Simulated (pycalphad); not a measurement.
All values are pycalphad results on the COST 507 light-alloy database (1999) (1 atm), not direct measurements. These are 1990s assessments: newer ones move some temperatures and phases. Kinetics are ignored, which matters at the lower temperatures.

# Al-11.56Mg-3.3Li (at.%): equilibrium cooling sequence

```
T (°C)     phases above            phases below
------  ---------------  ----------------------
602.9            liquid            fcc + liquid
476.6      fcc + liquid                     fcc
377.4               fcc         ALMG_BETA + fcc
292.4   ALMG_BETA + fcc  ALLI + ALMG_BETA + fcc
```

Changes were sought between steps of 40 K, so a narrower field can be missed.

Database names, with the compositions (at.%) that they take in these runs: ALMG_BETA: Al 61 Mg 39; ALLI: Al 52 Li 47.
